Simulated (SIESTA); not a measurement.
Input and output of a self-consistent single point for a (100) slab of AgCl (cut from a parent of space group no. 225; 4 atoms in the cell) (SIESTA).

Method: GGA PBE, numerical atomic orbitals TZP, PseudoDojo PBE standard norm-conserving potentials (rewritten from UPF to PSML) run with SIESTA.

```
CELL_PARAMETERS angstrom
      3.90482     0.00000     0.00000
     -3.90482     3.90482     0.00000
      0.00000     0.00000    16.76120
ATOMIC_POSITIONS crystal
  Ag 0.00000 0.00000 0.58237
  Ag 0.00000 0.50000 0.41763
  Cl 0.00000 0.00000 0.41763
  Cl 0.00000 0.50000 0.58237
```

Reference input (self-consistent single point, DFT, GGA PBE, numerical atomic orbitals TZP, PseudoDojo PBE standard norm-conserving potentials (rewritten from UPF to PSML)): XC.functional = GGA; XC.authors = PBE; potentials = PseudoDojo PBE standard; PAO.BasisSize = TZP; PAO.EnergyShift = 0.01 Ry; MeshCutoff = 300 Ry; kgrid.MonkhorstPack = 4 4 1; OccupationFunction = FD; ElectronicTemperature = 0.02 eV; MaxSCFIterations = 150; SCF.Mixer.Method = Pulay; SCF.Mixer.Weight = 0.2. This run's input differs from it in these lines:

```diff
@@ -30,4 +30,4 @@
 %block kgrid.MonkhorstPack
-    4   0   0  0.0
-    0   4   0  0.0
+    6   0   0  0.0
+    0   6   0  0.0
     0   0   1  0.0
```

The program printed (abridged):

```
        iscf     Eharris(eV)        E_KS(eV)     FreeEng(eV)     dDmax    Ef(eV) dHmax(eV)
   scf:    1    -9312.500184    -9319.533311    -9319.535819  0.844563 -1.742346 14.063408
   scf:    2    -9330.020135    -9325.675711    -9325.675711  0.460308 -2.970272  5.403685
   scf:    3    -9327.259968    -9326.687599    -9326.687599  0.259342 -3.475845  0.955063
   scf:    4    -9326.742646    -9326.720209    -9326.720209  0.044307 -3.433277  0.260322
   scf:    5    -9326.729949    -9326.726365    -9326.726365  0.021172 -3.516673  0.050865
   [... 4 lines left out ...]
   scf:   10    -9326.726594    -9326.726594    -9326.726594  0.000063 -3.537191  0.000102
   scf:   11    -9326.726594    -9326.726594    -9326.726594  0.000038 -3.537224  0.000055
   scf:   12    -9326.726594    -9326.726594    -9326.726594  0.000018 -3.537243  0.000015
   scf:   13    -9326.726594    -9326.726594    -9326.726594  0.000003 -3.537248  0.000009
SCF Convergence by DM+H criterion
max |DM_out - DM_in|         :     0.0000033334
max |H_out - H_in|      (eV) :     0.0000089308
SCF cycle converged after 13 iterations

Using DM_out to compute the final energy and forces

siesta: E_KS(eV) =            -9326.7266

siesta: E_KS - E_eggbox =     -9326.7266

siesta: Atomic forces (eV/Ang):
     1   -0.000000    0.000000   -0.429019
     2   -0.000000    0.000000    0.429019
     3   -0.000000    0.000000   -0.181450
     4   -0.000000    0.000000    0.181450
   Tot   -0.000000    0.000000    0.000000
   Max    0.429019
   Res    0.190167    sqrt( Sum f_i^2 / 3N )
   Max    0.429019    constrained

Stress tensor Voigt[x,y,z,yz,xz,xy] (kbar):       21.18       21.28        4.18       -0.00        0.00       -0.04
(Free)E + p*V (eV/cell)    -9329.2064
   [... lines left out ...]
siesta: FreeEng =     -9326.726594
   [... lines left out ...]

siesta: Cell volume =        255.568365 Ang**3

siesta: Pressure (static):
siesta:                Solid            Molecule  Units
siesta:          -0.00010568         -0.00009597  Ry/Bohr**3
siesta:          -0.00970314         -0.00881155  eV/Ang**3
siesta:         -15.54614693        -14.11765432  kBar

siesta: Electric dipole (a.u.)  =    0.000000    0.000000    0.000000
siesta: Electric dipole (Debye) =    0.000000    0.000000    0.000000
```

The run converged in 13 iterations. Against the reference run the free energy drops by 2.8 meV/atom, the largest force moves little (0.433 to 0.429 eV/Å) and the gap on the mesh moves little (1.341 to 1.346 eV).

The starting cell has typed, rounded lattice constants, without a prior relaxation at this level. The slab is cut from that crystal, and its faces are unrelaxed. Its lattice was rescaled by up to half a per cent. Spin polarisation is off, though cut faces can carry moments; a gap of a slab can lie between surface states. Values carry the incompleteness of an atom-centred basis.

Cost on one core of a shared machine: roughly 30 s.
